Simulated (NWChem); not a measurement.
C₃H₄ClF; SMILES C/C=C(\F)Cl

Results from NWChem. Pople sets run with spherical d functions. Geometry: optimised at B3LYP/6-31G* (spherical d). Level: M05-2X/6-31G* with SMD (1 M gas to 1 M solution), gas-phase geometry.

| solvent | dielectric constant | solvation free energy (kcal/mol) | cavity-dispersion-structure term (kcal/mol) | dipole in solution (D) |
|---|---|---|---|---|
| water | 78.4 | 1.1 | 3.4 | 2.51 |
| ethanol | 24.9 | -2.6 | -0.4 | 2.49 |
| 1-octanol | 9.86 | -2.2 | -0.1 | 2.44 |
| N,N-dimethylformamide | 37.2 | -2.2 | 0.1 | 2.50 |
| diethyl ether | 4.24 | -3.0 | -1.3 | 2.34 |
| 1-propanol | 20.5 | -2.5 | -0.3 | 2.48 |
